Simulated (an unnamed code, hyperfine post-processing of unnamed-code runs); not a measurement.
# 7Li NMR of paramagnetic LiMnP2HO7, part 2 of 2

Wanted: contact shifts and dipolar anisotropies of 7Li, 31P and 1H in paramagnetic LiMnP2HO7 at 340 K.

DFT, r2SCAN, plane-wave PAW, default files, collinear spin, scalar-relativistic.

So far. Step 2 (All moments parallel): Spin density in the bc plane at fractional x = 0.216, with atoms of P and O and H within 0.2 Å of it.

## (3) Spin flips

Above the ordering point the moments are not free: their couplings set the Weiss constant, which scales every shift. Reversing one ion measures these couplings, and shows at once how much of each shift that ion sends.

File input.yaml:

```yaml
crystal:
  lattice:
    - [6.3341063223, 0.0, 0.0]
    - [-2.3742208685, 6.072313474, 0.0]
    - [-0.7855624685, -1.7226364015, 7.276120583]
  atoms:
    - { symbol: Mn, position: [0.7266371478, 0.6970202238, 0.6944578678], spin: -4.2 }
    - { symbol: Mn, position: [0.2733439612, 0.3029870293, 0.3055396273], spin: 4.2 }
    - { symbol: P, position: [0.1125965943, 0.26422694, 0.8632723835] }
    - { symbol: P, position: [0.8874174906, 0.7357824776, 0.136733441] }
    - { symbol: P, position: [0.7590662492, 0.3403409403, 0.3075875039] }
    - { symbol: P, position: [0.2409237642, 0.6596557919, 0.6924067203] }
    - { symbol: O, position: [0.7836542261, 0.6057805451, 0.9417005129] }
    - { symbol: O, position: [0.2163832016, 0.3942513267, 0.0582978284] }
    - { symbol: O, position: [0.9192160051, 0.5645782648, 0.2534186375] }
    - { symbol: O, position: [0.0807853148, 0.4354056799, 0.7465649389] }
    - { symbol: O, position: [0.2883280118, 0.1772439705, 0.7741663348] }
    - { symbol: O, position: [0.7116746015, 0.822750059, 0.2258386472] }
    - { symbol: O, position: [0.6371236129, 0.404194994, 0.4598513092] }
    - { symbol: O, position: [0.3628585274, 0.5958169815, 0.5401319343] }
    - { symbol: O, position: [0.5748648609, 0.1907608277, 0.1433389065] }
    - { symbol: O, position: [0.4251344051, 0.8092187708, 0.856657249] }
    - { symbol: O, position: [0.8767630983, 0.0739994438, 0.826007541] }
    - { symbol: O, position: [0.1232489255, 0.9260121905, 0.1740150373] }
    - { symbol: O, position: [0.9286614055, 0.2360948755, 0.3631918611] }
    - { symbol: O, position: [0.0713284507, 0.7639072368, 0.6368182211] }
    - { symbol: Li, position: [0.5955018809, 0.1412242965, 0.8906206023] }
    - { symbol: Li, position: [0.4044971055, 0.8587583262, 0.1093778854] }
    - { symbol: H, position: [0.799690736, 0.9884670817, 0.2961105175] }
    - { symbol: H, position: [0.2002984233, 0.011519726, 0.7038924919] }
magnetization:
  spin_polarized: true
kpoints:
  mp_grid: { grid: [4, 4, 3] }
scf:
  lower_state_search: "off"
  occupations: { method: fermi_dirac, width: 0.02 }
hamiltonian:
  xc: r2scan
output:
  efg:
    contact_densities: true
    quadrupole_moments_barn: { Mn: 0.33, O: -0.02558, Li: -0.0401, H: 0.00285783 }
  forces: false
```

On the command line:

```bash
> dft run input.yaml --threads 4 --pin off --max-ram 16384MiB --backend cpu --events-out ev --progress --plain --runs-dir out
```

The program printed:

```text
[a pick of lines, long numbers rounded; other set-up, energy and force rows are left out]
[...]
atom   1  Mn V_zz =    +3.852512   η = 0.7506   by run symmetry: allowed   C_q = +30.7406 MHz
[...]
atom   2  Mn V_zz =    +3.850808   η = 0.7505   by run symmetry: allowed   C_q = +30.7270 MHz
[...]
atom   3  P  V_zz =    -5.006055   η = 0.9193   by run symmetry: allowed
[...]
atom   4  P  V_zz =    -5.006293   η = 0.9192   by run symmetry: allowed
[...]
atom   5  P  V_zz =    +5.481519   η = 0.0274   by run symmetry: allowed
[...]
atom   6  P  V_zz =    +5.481235   η = 0.0273   by run symmetry: allowed
[...]
atom   7  O  V_zz =    +9.205583   η = 0.2886   by run symmetry: allowed   C_q = -5.6939 MHz
[...]
atom   8  O  V_zz =    +9.205313   η = 0.2889   by run symmetry: allowed   C_q = -5.6937 MHz
[...]
atom   9  O  V_zz =   +13.911194   η = 0.3617   by run symmetry: allowed   C_q = -8.6044 MHz
[...]
atom  14  O  V_zz =    +7.922144   η = 0.3125   by run symmetry: allowed   C_q = -4.9000 MHz
[...]
atom  15  O  V_zz =    +7.462142   η = 0.0918   by run symmetry: allowed   C_q = -4.6155 MHz
[...]
atom  16  O  V_zz =    +7.462027   η = 0.0917   by run symmetry: allowed   C_q = -4.6154 MHz
[...]
atom  17  O  V_zz =    +8.966973   η = 0.3204   by run symmetry: allowed   C_q = -5.5463 MHz
[...]
atom  18  O  V_zz =    +8.966405   η = 0.3205   by run symmetry: allowed   C_q = -5.5459 MHz
[...]
atom  19  O  V_zz =    +8.927304   η = 0.5117   by run symmetry: allowed   C_q = -5.5217 MHz
[...]
atom  20  O  V_zz =    +8.927253   η = 0.5119   by run symmetry: allowed   C_q = -5.5217 MHz
[...]
atom  21  Li V_zz =    -0.108543   η = 0.0733   by run symmetry: allowed   C_q = +0.1052 MHz
[...]
atom  22  Li V_zz =    -0.108540   η = 0.0731   by run symmetry: allowed   C_q = +0.1052 MHz
[...]
atom  23  H  V_zz =    +1.947556   η = 0.2224   by run symmetry: allowed   C_q = +0.1346 MHz
[...]
atom  24  H  V_zz =    +1.946582   η = 0.2225   by run symmetry: allowed   C_q = +0.1345 MHz
[...]
```

It took 55 s on 4 threads of Intel Xeon 6975P-C (Granite Rapids), shared host; peak memory 2.4 GiB.

The parallel state has -19263.1223 eV at zero smearing. Each flip reverses one ion with all its periodic images. It gives an energy and, by half the change of the contact field, the share of that set of ions in each shift at 340 K (ppm; atoms of one site can get unlike shares):

| atom reversed | energy (eV) | change (meV) | Li | P(1) | P(2) | H | O(1) | O(2) | O(3) |
| --- | --- | --- | --- | --- | --- | --- | --- | --- | --- |
| Mn1 | -19263.1301 | -7.8 | 17 / 19 | 3400 / 5980 | 2840 / 4140 | 2.0 / 29 | 362 / 18700 | 949 / 1000 | 305 / 696 |

In mean-field theory Θ = ΔE (S + 1) / (6 S k_B): Θ = -21 K. Couplings between an ion and its own images are missing, but in this cell they lie beyond the nearest magnetic neighbours. Θ = 0 is used for the shifts.

## (4) Cost against result

Spin transfer to the ligands hangs on how far the functional delocalises the open shell, so other levels show how much the fields depend on it.

Contact fields (T) with all moments parallel; times on 4 threads of Intel Xeon 6975P-C (Granite Rapids), shared host. Each level takes the cutoff that its files ask for.

| level | moment (μB) | time | Li | P(1) | P(2) | H | O(1) | O(2) |
| --- | --- | --- | --- | --- | --- | --- | --- | --- |
| r2SCAN | 10.00 | 71 s | 0.00781 | 2.03 | 1.51 | 0.00669 | 4.13 | 0.424 |
| r2SCAN +U Mn 2 eV | 10.00 | 62 s | 0.00669 | 1.80 | 1.39 | 0.00677 | 3.54 | 0.368 |
| PBEsol +U Mn 5 eV | 10.00 | 27 s | 0.00899 | 1.55 | 1.29 | 0.00790 | 2.18 | 0.351 |

## (5) From fields to shifts

The shift is δ = B · g μB (S + 1) / (3 k_B (T − Θ)) with g = 2; at 340 K and Θ = 0 K one tesla gives 4610 ppm. The anisotropy is a sum over point dipoles on the Mn ions, scaled alike; on atoms bound to Mn, spin in their own p shell adds an anisotropy that this leaves out.

```csv
site,nucleus,δ_iso (ppm),with the calculated Θ,reduced anisotropy (ppm),asymmetry
Li,7Li,36,34,803,0.59
P(1),31P,9380,8830,-938,0.68
P(2),31P,6980,6570,2170,0.40
H,1H,31,29,1420,0.20
O(1),17O,19000,17900,4760,0.05
O(2),17O,1950,1840,834,0.63
O(3),17O,1000,943,-944,0.97
O(4),17O,28000,26400,-3750,0.93
O(5),17O,6880,6480,2340,0.20
O(6),17O,16100,15200,3470,0.19
O(7),17O,18400,17300,4280,0.08
```

The reduced anisotropy is δ_zz − δ_iso, with zz the principal value farthest from δ_iso. The Weiss constant adds its own doubt: exchange couplings from semilocal functionals can miss even their sign, and a Θ lower by 100 K would lower every shift by 23 %.

7Li MAS at 7.05 T (116.7 MHz), 60 kHz, 340 K; contact and dipolar shift alone, no orbital or quadrupolar part; lines under 1.5 % of the strongest are left out. Lines of the NMR spectrum (strongest = 100):

```
position (ppm)      label  intensity
        -992.6      Li -2        2.7
        -478.3      Li -1         23
          36.0  Li centre        100
         550.3      Li +1         18
        1064.6      Li +2        5.2
```

31P MAS at 7.05 T (121.6 MHz), 60 kHz, 340 K; contact and dipolar shift alone, no orbital or quadrupolar part; lines under 1.5 % of the strongest are left out. Lines of the NMR spectrum (strongest = 100):

```
position (ppm)        label  intensity
        5004.4      P(2) -4        2.3
        5497.7      P(2) -3        9.0
        5991.0      P(2) -2         33
        6484.4      P(2) -1         50
        6977.7  P(2) centre         27
        7471.0      P(2) +1         14
        7964.4      P(2) +2         25
        8391.0      P(1) -2         10
        8457.7      P(2) +3         15
        8884.4      P(1) -1         29
        8951.0      P(2) +4        7.1
        9377.7  P(1) centre        100
        9444.3      P(2) +5        2.2
        9871.0      P(1) +1         38
       10364.3      P(1) +2        5.9
```

## (6) Outcome

```
spin of Mn                                   : 2.50
Weiss constant, mean field (rough, not used) : -21 K
7Li contact shift at 340 K, Θ = 0 K          : 36 ppm
31P contact shift at 340 K, Θ = 0 K          : 9380, 6980 ppm
1H contact shift at 340 K, Θ = 0 K           : 31 ppm
17O contact shift at 340 K, Θ = 0 K          : 19000, 1950, 1000, 28000, 6880, 16100, 18400 ppm
```

In words: At 340 K the Mn moments shift 7Li on Li by 36 ppm, 31P on P(1) by 9380 ppm, 31P on P(2) by 6980 ppm, 1H on H by 31 ppm, 17O on O(1) by 19000 ppm and 17O on O(2) by 1950 ppm, scaled with a pure Curie law. No measured Weiss constant is at hand, and the one from single flips is too rough to scale with, so the shifts are given for a pure Curie law; each 30 K of Θ would move them by about 9 %. The calculated Θ of -21 K would multiply them by 0.94. Over the levels shown that keep the moment, the field at Li runs from 0.00669 T (r2SCAN +U Mn 2 eV) to 0.00899 T (PBEsol +U Mn 5 eV). 1 further run of this session (trial settings, or flips that did not finish) is not shown. All this holds only well above the ordering temperature and the strongest exchange, neither of which is computed. The orbital (chemical) shift and the pseudocontact shift from g anisotropy are not included. For anions bound to the magnetic ion the point-dipole anisotropy lacks the spin in their own p orbitals, and their lines are broad and relax fast. The dipole sum is for a spherical crystallite; bulk susceptibility, which broadens real lines, and quadrupolar couplings are left out.

[Logs are printed without paths, hosts, clocks, repeated set-up lines and the standing remarks that a program may print on its own settings, such as how far it seeks lower states.]

[Hosts, paths, dates, database ids (printed as entryN), source tags and the programs' standing remarks are cut or masked in the printed files.]
